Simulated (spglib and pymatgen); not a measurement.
Ce3(GeRh)2: orthorhombic, a = 5.6085 Å, b = 8.0813 Å, c = 13.3091 Å, α = 90.00°, β = 90.00°, γ = 90.00°.

Problem. Compute d for (2 -2 1) and (2 3 -1) and their interplanar angle.

Solution. d(2 -2 1) = 2.270 Å, d(2 3 -1) = 1.922 Å, angle between normals 82.6°; both lie in the zone [-1 4 10].

Problem. Give the spacings of the planes (-2 3 -1) and (101) and the angle between them.

Solution. d(-2 3 -1) = 1.922 Å, d(101) = 5.168 Å, angle between normals 133.5°; both lie in the zone [3 1 -3].

Problem. Compute d for (0 -2 3) and (210) and their interplanar angle.

Solution. d(0 -2 3) = 2.987 Å, d(210) = 2.649 Å, angle between normals 104.0°; both lie in the zone [-3 6 4].

Coordinates from mp-21597 of the Materials Project (computed, not measured). Worked out with spglib and pymatgen to 0.01 Å.
